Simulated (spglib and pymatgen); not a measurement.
Simulated powder pattern, Co Kα, λ = 1.79026 Å (kinematic, ideal powder, no thermal factors, no anomalous dispersion; the 14 strongest lines at most, above 1 %, up to 2θ = 90°):

| 2θ (°) | I/Imax (%) |
|---|---|
| 20.55 | 40 |
| 21.09 | 38 |
| 28.84 | 40 |
| 36.32 | 81 |
| 39.49 | 67 |
| 41.52 | 100 |
| 42.38 | 96 |
| 47.54 | 21 |
| 54.72 | 45 |
| 66.60 | 23 |
| 73.01 | 26 |
| 73.61 | 21 |
| 80.27 | 23 |
| 80.45 | 33 |

**Question.** To which candidate does the pattern belong?
A. Ba2ZnN2, I4/mmm (No. 139), a = b = 4.1967 Å, c = 12.9837 Å, α = β = γ = 90.00°
B. ZnNi3N, Pm-3m (No. 221), a = b = c = 3.7270 Å, α = β = γ = 90.00°
C. TaZn2N3, Cmc2₁ (No. 36), a = 9.8115 Å, b = 5.7410 Å, c = 5.3930 Å, α = β = γ = 90.00°
D. Zn2ReN3, Cmc2₁ (No. 36), a = 10.0357 Å, b = 5.6019 Å, c = 5.2998 Å, α = β = γ = 90.00°

**Answer.** D, Zn2ReN3, Cmc2₁ (No. 36), a = 10.0357 Å, b = 5.6019 Å, c = 5.2998 Å, α = β = γ = 90.00°

Other candidates: ZnNi3N, DFT-relaxed, Materials Project mp-1069270; TaZn2N3, DFT-relaxed, Materials Project mp-1029387; Ba2ZnN2, DFT-relaxed, Materials Project mp-9307.

The structure is the DFT-relaxed one (GGA, GGA+U or r2SCAN) of Materials Project entry mp-1029257. Analysis: spglib and pymatgen, 0.01 Å.
